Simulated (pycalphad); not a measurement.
All values are pycalphad results on the COST 507 light-alloy database (1999) (1 atm), not direct measurements. The database dates from 1999; later assessments differ in places, in temperatures and in the compounds included. Phase fractions are per mole of atoms.

Problem. Give the equilibrium state of Al-4.556Zn-1.815Sn (wt.%) at 640 K.

Solution. 
```
T = 640.00 K, P = 101325 Pa, N = 1 mol of atoms
G = -22414 J/mol, H = 9409 J/mol, S = 49.72 J/(mol K)  (SER reference)
chemical potentials (J/mol): Al -21990, Zn -39758, Sn -39571
phase             fraction      x(Al)      x(Zn)      x(Sn)
FCC_A1              0.9953     0.9803     0.0194   0.000334
LIQUID              0.0047     0.0844     0.0626     0.8530
```

Problem. Give the equilibrium state of Al-4.556Zn-1.815Sn (wt.%) at 420 K.

Solution. 
```
T = 420.00 K, P = 101325 Pa, N = 1 mol of atoms
G = -12678 J/mol, H = 3343 J/mol, S = 38.15 J/(mol K)  (SER reference)
chemical potentials (J/mol): Al -12500, Zn -19499, Sn -22126
phase             fraction      x(Al)      x(Zn)      x(Sn)
FCC_A1              0.9957     0.9803     0.0197   4.05e-06
BCT_A5              0.0043     0.0031     0.0029     0.9940
```

FCC_A1 is fcc; BCT_A5 is bct (Sn).
